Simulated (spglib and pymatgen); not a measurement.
Consider the following.

```
CELL_PARAMETERS angstrom
      4.70507     0.00000     0.00000
      0.00000     4.70507     0.00000
      0.00000     0.00000    12.22476
ATOMIC_POSITIONS crystal
  Ce 0.00000 0.00000 0.30752
  Ce 0.00000 0.00000 0.69248
  In 0.00000 0.50000 0.12029
  In 0.00000 0.50000 0.87971
  In 0.50000 0.00000 0.12029
  In 0.50000 0.00000 0.87971
  In 0.50000 0.50000 0.30694
  In 0.50000 0.50000 0.69306
  In 0.00000 0.50000 0.50000
  In 0.50000 0.00000 0.50000
  Rh 0.00000 0.00000 0.00000
```

Q: Determine the space group and list the independent atoms.

A: Tetragonal, point group 4/mmm, Pearson symbol tP11; the primitive cell holds 11 atoms. Sites, in one of the equivalent choices of origin:

Space group P4/mmm (No. 123); a = 4.7051 Å, b = 4.7051 Å, c = 12.2248 Å, α = 90.00°, β = 90.00°, γ = 90.00°

```json
[
 {"atom": "Ce", "site": "2g", "symmetry": "4mm", "x": "0.0000", "y": "0.0000", "z": "0.3075"},
 {"atom": "In", "site": "4i", "symmetry": "2mm.", "x": "0.0000", "y": "0.5000", "z": "0.1203"},
 {"atom": "In", "site": "2h", "symmetry": "4mm", "x": "0.5000", "y": "0.5000", "z": "0.3069"},
 {"atom": "In", "site": "2e", "symmetry": "mmm.", "x": "0.0000", "y": "0.5000", "z": "0.5000"},
 {"atom": "Rh", "site": "1a", "symmetry": "4/mmm", "x": "0.0000", "y": "0.0000", "z": "0.0000"}
]
```

Coordinates from mp-1206465 of the Materials Project (computed, not measured). By spglib and pymatgen, symprec 0.01 Å.
